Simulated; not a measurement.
**A defect in a wire: armchair graphene nanoribbon (N = 6, H edges), Mn in place of one edge or surface C**

Aim: how much does this defect scatter, and at which energies?

Main program and level: unnamed code; DFT PBE, plane waves, PAW; relaxation of a wire's period, in the first sound run; inputs show where later runs differ.

## Step 1: The starting structure

The cell holds 16 atoms: 12 C and 4 H. Its edges and angles: a = 15.002 Å, b = 7.000 Å, c = 4.260 Å, α = 90.0°, β = 90.0°, γ = 90.0°. Vacuum lies along a and b. The structure's axis is c.

## Step 2: Relaxing the period

Band widths follow the bond lengths, so the wire is relaxed first. The atoms and the third cell vector are free; the box across stays fixed as vacuum. A Fermi-Dirac smearing is set since the result may be a metal. The pressure printed is a third of the stress's trace over the whole box, vacuum included; only the stress along the axis is relaxed.

Input file input.yaml:

```yaml
crystal:
  lattice:
    - [15.002, 0.0, 0.0]
    - [0.0, 7.0, 0.0]
    - [0.0, 0.0, 4.26]
  atoms:
    - { symbol: C, position: [0.295070469, 0.5, 0.0] }
    - { symbol: C, position: [0.459016086, 0.5, 0.0] }
    - { symbol: C, position: [0.622961703, 0.5, 0.0] }
    - { symbol: C, position: [0.295070469, 0.5, 0.333333333] }
    - { symbol: C, position: [0.459016086, 0.5, 0.333333333] }
    - { symbol: C, position: [0.622961703, 0.5, 0.333333333] }
    - { symbol: H, position: [0.766702755, 0.5, 0.374413146] }
    - { symbol: H, position: [0.233302226, 0.5, 0.458920188] }
    - { symbol: C, position: [0.377043278, 0.5, 0.5] }
    - { symbol: C, position: [0.540988895, 0.5, 0.5] }
    - { symbol: C, position: [0.704934512, 0.5, 0.5] }
    - { symbol: C, position: [0.377043278, 0.5, 0.833333333] }
    - { symbol: C, position: [0.540988895, 0.5, 0.833333333] }
    - { symbol: C, position: [0.704934512, 0.5, 0.833333333] }
    - { symbol: H, position: [0.233302226, 0.5, 0.874413146] }
    - { symbol: H, position: [0.766702755, 0.5, 0.958920188] }
kpoints:
  mp_grid: { grid: [1, 1, 19] }
scf:
  occupations: { method: fermi_dirac, width: 0.05 }
hamiltonian:
  xc: pbe
relax:
  cell: { fix: [a, b, alpha, beta, gamma] }
  max_steps: 60
```

Run with:

```
$ dft run input.yaml --threads 4 --pin off --max-ram 16384MiB --backend cpu --events-out ev --progress --plain --runs-dir out
```

Numbers of over 12 decimals in the logs are rounded to 6 here.

The log of the run:

```text
Engine: dft, aarch64-unknown-linux-gnu
Pseudopotentials: kind: paw
Pseudopotential: C, paw, valence charge 4, recommended cutoff 420 eV (normal), C.paw
Pseudopotential: H, paw, valence charge 1, recommended cutoff 420 eV (normal), H.paw
Functional definition: PBE
  parameter kappa = 0.804
  parameter beta = 0.066725
  exchange = pbe_x(kappa = kappa, mu = beta*pi^2/3)
  correlation = pbe_c(beta = beta)
Crystal: 16 atoms, lattice volume = 447.360 Å³
Basis set: ecut = 420 eV, 8735 PW (Γ), exchange–correlation on 216×96×60 points (8 copies of the dense FFT grid, shifted against one another)
Bands: 42, of which v1, the nominal top of the filled ones, is band 26 counted from 1 (25 counted from 0)
Symmetry: 8 space group operations
Space group: Pmma (ITA 51), of the structure as read, at distance tolerance 7.6e-5 Å
k-points: 10 of 19
Non-local potential: C, projectors of the file, l = 0: 2, l = 1: 2, l = 2: 1
Non-local potential: H, projectors of the file, l = 0: 2, l = 1: 1
PAW form: soft (Blöchl's): semilocal exchange-correlation on the pseudo side does not see the compensation charge
PAW one-centre angular grid: C, 110 points (default); XC on 64 Gauss nodes
PAW one-centre angular grid: H, 110 points (default); XC on 64 Gauss nodes
Initial density: superposition of atomic densities (neutral atoms: chi_scale 0, normalization atom), corrected by the library's trained network
Initial wavefunctions: pseudopotential atomic-orbital guess
Functional: x = pbe(κ = 0.804, μ = 0.219515), c = pbe(β = 0.066725)
SCF iter   1: F=—  HF=-3074.349757 eV  |F-HF|=—  |Δ(HF+E_count)|=         —  Δρ=2.51e-3  dr2=1.08e-1  ethr=1.77e-3  ⟨swp⟩=9.4  Hψ=2466  notcnv=0  defer=61
preconditioner: auto → Resta (q_TF=auto, 1.906 Å⁻¹)  ε∞=1.8  [insulator: Δε(μ)=0.949 eV  Ē_g=13.966 eV  σ=0.050 eV  W_gap=1.00  n_scr=54 (ndim 8)  ℏωp=12.7 eV  f_vac=0.642  D(μ)=0.00/eV (n_scr^D=0)  ε∞_Penn≈1.8  vacuum switching on, ρ_ref=1.4e-2 e/Å³]
SCF iter   2: F=—  HF=-3074.329633 eV  |F-HF|=—  |Δ(HF+E_count)|=   2.01e-2  Δρ=2.06e-3  dr2=3.04e-2  ethr=2.08e-4  ⟨swp⟩=2.6  Hψ=709  notcnv=0  defer=92
SCF iter   3: F=—  HF=-3074.324548 eV  |F-HF|=—  |Δ(HF+E_count)|=   5.09e-3  Δρ=8.66e-4  dr2=3.66e-3  ethr=5.84e-5  ⟨swp⟩=2.0  Hψ=544  notcnv=0  defer=92
SCF iter   4: F=—  HF=-3074.325129 eV  |F-HF|=—  |Δ(HF+E_count)|=   5.81e-4  Δρ=2.51e-4  dr2=2.75e-4  ethr=7.04e-6  ⟨swp⟩=2.4  Hψ=614  notcnv=0  defer=92
SCF iter   5: F=—  HF=-3074.325425 eV  |F-HF|=—  |Δ(HF+E_count)|=   2.95e-4  Δρ=6.89e-5  dr2=2.03e-5  ethr=5.29e-7  ⟨swp⟩=2.2  Hψ=611  notcnv=0  defer=92
SCF iter   6: F=—  HF=-3074.325571 eV  |F-HF|=—  |Δ(HF+E_count)|=   1.46e-4  Δρ=2.25e-5  dr2=1.78e-6  ethr=3.90e-8  ⟨swp⟩=2.0  Hψ=693  notcnv=0  defer=92
SCF iter   7: F=-3074.325572 eV  HF=-3074.325571 eV  |F-HF|=9.00e-8  |Δ(HF+E_count)|=   2.86e-7  Δρ=4.54e-6  dr2=4.85e-8  ethr=1.92e-10  ⟨swp⟩=3.5  Hψ=1570  notcnv=0
SCF 1 converged in 7 iterations: F = -3074.325572 eV  dr2 = 4.85e-8
  greatest PAW one-centre occupation: 0.674 electrons in one spin orbital (limit 2), on the C atom at site 12 (counted from 0), in its partial waves of l = 0
relax step   1: F+E_penalty+E_count = -3074.32557155 eV  Δ(F+E_penalty+E_count) = +0.000e0 eV  max|allowed force component| = 2.219e0 eV/Å  Δτ_max = 0.0000 Å  P = +0.413 GPa  Ω = 447.360 Å³  fix = [a, b, alpha, beta, gamma]  reactions: a -0.037, b +0.099 GPa  (7 SCF iters, dr2 threshold 1.00e-7 eV, accepted)
Crystal: 16 atoms, lattice volume = 451.996 Å³
Basis set: ecut = 420 eV, 8807 PW (Γ), exchange–correlation on 216×96×60 points (8 copies of the dense FFT grid, shifted against one another)
Initial density: handed on by an earlier stage of this run
Initial wavefunctions: those handed on with the density
iter 1 solved again at ethr=1.72e-4 eV; its pass at ethr=3.10e-3 eV (dr2=8.96e-2 eV) is discarded
SCF iter   1: F=—  HF=-3074.557398 eV  |F-HF|=—  |Δ(HF+E_count)|=         —  Δρ=5.33e-3  dr2=9.40e-2  ethr=1.72e-4  ⟨swp⟩=4.4  Hψ=1881  notcnv=0
preconditioner: auto → Resta (q_TF=auto, 1.903 Å⁻¹)  ε∞=1.8  [insulator: Δε(μ)=1.049 eV  Ē_g=13.717 eV  σ=0.050 eV  W_gap=1.00  n_scr=54 (ndim 8)  ℏωp=12.6 eV  f_vac=0.649  D(μ)=0.00/eV (n_scr^D=0)  ε∞_Penn≈1.8  vacuum switching on, ρ_ref=1.4e-2 e/Å³]
SCF iter   2: F=—  HF=-3074.536433 eV  |F-HF|=—  |Δ(HF+E_count)|=   2.10e-2  Δρ=2.25e-3  dr2=1.46e-2  ethr=1.72e-4  ⟨swp⟩=2.2  Hψ=782  notcnv=0
SCF iter   3: F=—  HF=-3074.535134 eV  |F-HF|=—  |Δ(HF+E_count)|=   1.30e-3  Δρ=1.01e-3  dr2=3.41e-3  ethr=2.80e-5  ⟨swp⟩=2.5  Hψ=690  notcnv=0
SCF iter   4: F=—  HF=-3074.534939 eV  |F-HF|=—  |Δ(HF+E_count)|=   1.95e-4  Δρ=3.07e-4  dr2=3.08e-4  ethr=6.56e-6  ⟨swp⟩=2.3  Hψ=599  notcnv=0
SCF iter   5: F=—  HF=-3074.535112 eV  |F-HF|=—  |Δ(HF+E_count)|=   1.73e-4  Δρ=7.92e-5  dr2=2.52e-5  ethr=5.92e-7  ⟨swp⟩=2.1  Hψ=617  notcnv=0
SCF iter   6: F=-3074.535115 eV  HF=-3074.535114 eV  |F-HF|=4.72e-7  |Δ(HF+E_count)|=   2.73e-6  Δρ=1.97e-5  dr2=1.36e-6  ethr=3.08e-9  ⟨swp⟩=3.8  Hψ=1655  notcnv=0
SCF 2 converged in 6 iterations: F = -3074.535115 eV  dr2 = 1.36e-6
  greatest PAW one-centre occupation: 0.675 electrons in one spin orbital (limit 2), on the C atom at site 13 (counted from 0), in its partial waves of l = 0
relax step   2: F+E_penalty+E_count = -3074.53511496 eV  Δ(F+E_penalty+E_count) = -2.095e-1 eV  max|allowed force component| = 5.990e-1 eV/Å  Δτ_max = 0.0490 Å  P = +0.109 GPa  Ω = 451.996 Å³  energy of the carried Pulay correction = -4.346e-3 eV  fix = [a, b, alpha, beta, gamma]  reactions: a +0.184, b +0.087 GPa  (6 SCF iters, dr2 threshold 1.60e-6 eV, accepted)
Crystal: 16 atoms, lattice volume = 452.640 Å³
Basis set: ecut = 420 eV, 8831 PW (Γ), exchange–correlation on 216×96×60 points (8 copies of the dense FFT grid, shifted against one another)
iter 1 solved again at ethr=1.90e-5 eV; its pass at ethr=3.10e-3 eV (dr2=9.88e-3 eV) is discarded
SCF iter   1: F=—  HF=-3074.555135 eV  |F-HF|=—  |Δ(HF+E_count)|=         —  Δρ=1.72e-3  dr2=1.04e-2  ethr=1.90e-5  ⟨swp⟩=2.3  Hψ=1638  notcnv=0
preconditioner: auto → Resta (q_TF=auto, 1.902 Å⁻¹)  ε∞=1.8  [insulator: Δε(μ)=1.088 eV  Ē_g=13.722 eV  σ=0.050 eV  W_gap=1.00  n_scr=54 (ndim 8)  ℏωp=12.6 eV  f_vac=0.647  D(μ)=0.00/eV (n_scr^D=0)  ε∞_Penn≈1.8  vacuum switching on, ρ_ref=1.4e-2 e/Å³]
SCF iter   2: F=—  HF=-3074.552538 eV  |F-HF|=—  |Δ(HF+E_count)|=   2.60e-3  Δρ=7.12e-4  dr2=1.68e-3  ethr=1.90e-5  ⟨swp⟩=2.0  Hψ=608  notcnv=0
SCF iter   3: F=—  HF=-3074.552315 eV  |F-HF|=—  |Δ(HF+E_count)|=   2.23e-4  Δρ=3.32e-4  dr2=4.23e-4  ethr=3.24e-6  ⟨swp⟩=2.3  Hψ=647  notcnv=0
SCF iter   4: F=—  HF=-3074.552425 eV  |F-HF|=—  |Δ(HF+E_count)|=   1.10e-4  Δρ=8.54e-5  dr2=2.10e-5  ethr=8.13e-7  ⟨swp⟩=2.1  Hψ=597  notcnv=0
SCF iter   5: F=—  HF=-3074.552428 eV  |F-HF|=—  |Δ(HF+E_count)|=   2.63e-6  Δρ=2.14e-5  dr2=1.99e-6  ethr=4.04e-8  ⟨swp⟩=2.2  Hψ=647  notcnv=0
SCF iter   6: F=-3074.552428 eV  HF=-3074.552428 eV  |F-HF|=1.21e-8  |Δ(HF+E_count)|=   1.11e-7  Δρ=6.46e-6  dr2=1.46e-7  ethr=3.08e-9  ⟨swp⟩=5.0  Hψ=1321  notcnv=0
SCF 3 converged in 6 iterations: F = -3074.552428 eV  dr2 = 1.46e-7
  greatest PAW one-centre occupation: 0.677 electrons in one spin orbital (limit 2), on the C atom at site 13 (counted from 0), in its partial waves of l = 0
relax step   3: F+E_penalty+E_count = -3074.55242806 eV  Δ(F+E_penalty+E_count) = -1.731e-2 eV  max|allowed force component| = 8.162e-2 eV/Å  Δτ_max = 0.0129 Å  P = +0.067 GPa  Ω = 452.640 Å³  energy of the carried Pulay correction = -4.946e-3 eV  fix = [a, b, alpha, beta, gamma]  reactions: a -0.035, b +0.085 GPa  (6 SCF iters, dr2 threshold 1.60e-6 eV, accepted)
[...]
relax step   4: F+E_penalty+E_count = -3074.55266517 eV  Δ(F+E_penalty+E_count) = -2.371e-4 eV  max|allowed force component| = 3.281e-2 eV/Å  Δτ_max = 0.0013 Å  P = +0.026 GPa  Ω = 452.821 Å³  energy of the carried Pulay correction = -5.115e-3 eV  fix = [a, b, alpha, beta, gamma]  reactions: a -0.013, b +0.085 GPa  (4 SCF iters, dr2 threshold 4.16e-7 eV, accepted)
[...]
relax step   5: F+E_penalty+E_count = -3074.55271765 eV  Δ(F+E_penalty+E_count) = -5.249e-5 eV  max|allowed force component| = 3.434e-3 eV/Å  Δτ_max = 0.0006 Å  P = +0.032 GPa  Ω = 452.801 Å³  energy of the carried Pulay correction = -5.096e-3 eV  fix = [a, b, alpha, beta, gamma]  reactions: a +0.007, b +0.085 GPa  (4 SCF iters, dr2 threshold 6.73e-8 eV, accepted)
Initial wavefunctions: pseudopotential atomic-orbital guess (no wavefunctions were taken with the density)
iter 1 solved again at ethr=4.58e-7 eV; its pass at ethr=3.10e-3 eV (dr2=2.38e-4 eV) is discarded
SCF iter   1: F=—  HF=-3074.556679 eV  |F-HF|=—  |Δ(HF+E_count)|=         —  Δρ=6.59e-5  dr2=1.48e-6  ethr=4.58e-7  ⟨swp⟩=9.2  Hψ=4330  notcnv=0  defer=4
preconditioner: auto → Resta (q_TF=auto, 1.902 Å⁻¹)  ε∞=1.8  [insulator: Δε(μ)=1.113 eV  Ē_g=13.728 eV  σ=0.050 eV  W_gap=1.00  n_scr=54 (ndim 8)  ℏωp=12.6 eV  f_vac=0.648  D(μ)=0.00/eV (n_scr^D=0)  ε∞_Penn≈1.8  vacuum switching on, ρ_ref=1.4e-2 e/Å³]
SCF iter   2: F=—  HF=-3074.557607 eV  |F-HF|=—  |Δ(HF+E_count)|=   9.28e-4  Δρ=3.34e-5  dr2=3.68e-7  ethr=2.85e-9  ⟨swp⟩=2.9  Hψ=770  notcnv=0  defer=6
SCF iter   3: F=—  HF=-3074.557982 eV  |F-HF|=—  |Δ(HF+E_count)|=   3.74e-4  Δρ=3.71e-6  dr2=5.53e-8  ethr=7.07e-10  ⟨swp⟩=2.0  Hψ=744  notcnv=0  defer=8
SCF iter   4: F=—  HF=-3074.557989 eV  |F-HF|=—  |Δ(HF+E_count)|=   7.57e-6  Δρ=1.21e-6  dr2=8.63e-9  ethr=1.06e-10  ⟨swp⟩=2.0  Hψ=545  notcnv=0  defer=8
SCF iter   5: F=—  HF=-3074.557989 eV  |F-HF|=—  |Δ(HF+E_count)|=   6.63e-8  Δρ=5.16e-7  dr2=8.30e-10  ethr=1.66e-11  ⟨swp⟩=2.0  Hψ=529  notcnv=0  defer=8
SCF iter   6: F=-3074.557989 eV  HF=-3074.557989 eV  |F-HF|=6.28e-11  |Δ(HF+E_count)|=   5.35e-9  Δρ=1.43e-7  dr2=1.07e-10  ethr=1.00e-12  ⟨swp⟩=5.0  Hψ=1438  notcnv=0
SCF 6 converged in 6 iterations: F = -3074.557989 eV  dr2 = 1.07e-10
relax step   6: F+E_penalty+E_count = -3074.55798928 eV  Δ(F+E_penalty+E_count) = -5.272e-3 eV  max|allowed force component| = 2.805e-3 eV/Å  Δτ_max = 0.0000 Å  P = +0.046 GPa  Ω = 452.801 Å³  fix = [a, b, alpha, beta, gamma]  reactions: a +0.008, b +0.109 GPa  stress off target by 2.31e-2 GPa on what of the cell is left free  SCF on the basis re-selected at this cell (its energy is not comparable with the rows above)  (6 SCF iters)
basis re-selected at this cell: Δ(F+E_penalty+E_count) = -5.272e-3 eV, ΔP = +0.014 GPa vs the last step (what re-selecting the basis moved, of the pressure what is left beyond the Pulay correction that the steps carried, after the strain that the cell walked since its last selection, with what the two solves' SCF thresholds leave and, on support functions, any second-order correction that the steps lacked; it is no m [...]
SCF converged after 6 iterations
Free energy (F): -3074.557989 eV
Harris-Foulkes:  -3074.557989 eV  (|F-HF|=6.28e-11)
Internal energy: -3074.557987 eV  (E = F + TS)
E sigma→0 (E₀):  -3074.557988 eV
Entropy (-TS):   -0.000002 eV (-0.000 meV/atom)
Fermi energy:    -1.155890 eV
--- Per-component energies (eV) ---
  E_band       = -517.247382
  E_kinetic    = 1142.178901
  E_local      = -9699.735206  (includes V_loc(G=0)·N_el)
  E_nonlocal   = 334.701175
  E_hartree    = 4273.534453
  E_xc         = -610.394581
  E_vxc        = -757.151062  (∫ρ·V_xc dr)
  E_paw        = -1194.290697  (= ΣΔE_a)
  E_vpaw       = -84.304786  (= ΣTr[D̂ρ^β])
  E_aug_tail   = -0.005428  (compensation charges beyond the density's cutoff)
  E_ewald      = 2679.453395
  E_smearing   = -0.000002  (= −TS)
  E_closure    = -0.000000  (closes the sum)
  Σ components = -3074.557989   (vs F -3074.557989, Δ=0.00e0)
--- Forces (eV/Å), atoms counted from 1 ---
  atom   1  C      0.00138724    -0.00000000    -0.00280466
  atom   2  C     -0.00084978     0.00000000    -0.00098740
  atom   3  C     -0.00084859     0.00000000     0.00232381
  atom   4  C      0.00138724     0.00000000     0.00280466
  atom   5  C     -0.00084978     0.00000000     0.00098740
  atom   6  C     -0.00084859    -0.00000000    -0.00232381
  atom   7  H      0.00240445     0.00000000    -0.00062664
  atom   8  H     -0.00240445     0.00000000     0.00062664
  atom   9  C      0.00084859    -0.00000000     0.00232381
  atom  10  C      0.00084978     0.00000000    -0.00098740
  atom  11  C     -0.00138724    -0.00000000    -0.00280466
  atom  12  C      0.00084859     0.00000000    -0.00232381
  atom  13  C      0.00084978     0.00000000     0.00098740
  atom  14  C     -0.00138724     0.00000000     0.00280466
  atom  15  H     -0.00240445     0.00000000    -0.00062664
  atom  16  H      0.00240445     0.00000000     0.00062664
  max |Σ_I F_I| component: 1.73e-18 eV/Å
--- Stress (GPa, compression-positive) ---
        0.007560       0.000000       0.000000
        0.000000       0.108640       0.000000
        0.000000       0.000000       0.023138
  P = ⅓ Tr σ = 0.0464 GPa (0.464 kbar)
--- Relaxed structure (5 steps of the walk, 5 accepted, 1 SCFs on fresh bases) ---
  F+E_penalty+E_count = -3074.55798928 eV   max|allowed force component| = 2.805e-3 eV/Å   (the final SCF, on the basis selected at the relaxed cell)
  cell:  # Å, volume = 452.8012 Å³
    - [15.002, 0.0, 0.0]
    - [0.0, 7.0, 0.0]
    - [0.0, 0.0, 4.311817]
  atoms:
    - { symbol: C, position: [0.296865, 0.5, 0.00707722] }
    - { symbol: C, position: [0.458617, 0.5, 0.000435019] }
    - { symbol: C, position: [0.623195, 0.5, -0.0016888] }
    - { symbol: C, position: [0.296865, 0.5, 0.326256] }
    - { symbol: C, position: [0.458617, 0.5, 0.332898] }
    - { symbol: C, position: [0.623195, 0.5, 0.335022] }
    - { symbol: H, position: [0.767086, 0.5, 0.388178] }
    - { symbol: H, position: [0.232914, 0.5, 0.445155] }
    - { symbol: C, position: [0.376805, 0.5, 0.498311] }
    - { symbol: C, position: [0.541383, 0.5, 0.500435] }
    - { symbol: C, position: [0.703135, 0.5, 0.507077] }
    - { symbol: C, position: [0.376805, 0.5, 0.835022] }
    - { symbol: C, position: [0.541383, 0.5, 0.832898] }
    - { symbol: C, position: [0.703135, 0.5, 0.826256] }
    - { symbol: H, position: [0.232914, 0.5, 0.888178] }
    - { symbol: H, position: [0.767086, 0.5, 0.945155] }
```

Run time: 17 s. Hardware: 4 threads of Arm Neoverse V1, shared host; peak memory 0.87 GiB; 64 s of CPU time.

Step by step:

| step | energy less that of the first step (eV) | largest force component (eV/Å) | pressure (GPa) | volume (Å³) |
| --- | --- | --- | --- | --- |
| 1 | 0.0000 | 2.2187 | 0.41 | 447.36 |
| 2 | -0.2095 | 0.5990 | 0.11 | 452.00 |
| 3 | -0.2269 | 0.0816 | 0.07 | 452.64 |
| 4 | -0.2271 | 0.0328 | 0.03 | 452.82 |
| 5 | -0.2271 | 0.0034 | 0.03 | 452.80 |
| 6* | -0.2324 | 0.0028 | 0.05 | 452.80 |

Relaxation steps marked * repeat the geometry before them on a plane-wave basis chosen anew for their cell, so energy and pressure can jump there.

The run keeps the 8 symmetry operations that it works with, so distortions that break them were not tested.

```csv
cell as run,before,after,change
c (Å),4.260,4.312,+1.2 %
```

The atoms that moved most (Å, along periodic axes as changes of fractional coordinates times the final cell, across vacuum about the mean position):

```csv
atom,dx,dy,dz,length
H8,-0.006,0.000,-0.059,0.060
H16,0.006,0.000,-0.059,0.060
H15,-0.006,0.000,0.059,0.060
H7,0.006,0.000,0.059,0.060
C1,0.027,0.000,0.031,0.041
C11,-0.027,0.000,0.031,0.041
C4,0.027,0.000,-0.031,0.041
C14,-0.027,0.000,-0.031,0.041
```

The relaxed structure:

```cif
data_structure
_symmetry_space_group_name_H-M 'P 1'
_symmetry_Int_Tables_number 1
_cell_length_a 15.0020
_cell_length_b 7.0000
_cell_length_c 4.3118
_cell_angle_alpha 90.000
_cell_angle_beta 90.000
_cell_angle_gamma 90.000
_cell_volume 452.80
loop_
_atom_site_label
_atom_site_type_symbol
_atom_site_fract_x
_atom_site_fract_y
_atom_site_fract_z
_atom_site_occupancy
C1 C 0.29687 0.50000 0.00708 1
C2 C 0.45862 0.50000 0.00044 1
C3 C 0.62320 0.50000 0.99831 1
C4 C 0.29687 0.50000 0.32626 1
C5 C 0.45862 0.50000 0.33290 1
C6 C 0.62320 0.50000 0.33502 1
H7 H 0.76709 0.50000 0.38818 1
H8 H 0.23291 0.50000 0.44516 1
C9 C 0.37680 0.50000 0.49831 1
C10 C 0.54138 0.50000 0.50044 1
C11 C 0.70313 0.50000 0.50708 1
C12 C 0.37680 0.50000 0.83502 1
C13 C 0.54138 0.50000 0.83290 1
C14 C 0.70313 0.50000 0.82626 1
H15 H 0.23291 0.50000 0.88818 1
H16 H 0.76709 0.50000 0.94516 1
```

This step gave:

| Quantity | Value |
| --- | --- |
| cell length along the wire | 4.312 Å |

The cell's length comes to 4.312 Å with spin left out.

(Continued in part 2 of 4.)

[Logs are printed without paths, hosts, clocks, repeated set-up lines and the standing remarks that a program may print on its own settings, such as how far it seeks lower states.]

[Hosts, paths, dates, database ids (printed as entryN), source tags and the programs' standing remarks are cut or masked in the printed files.]
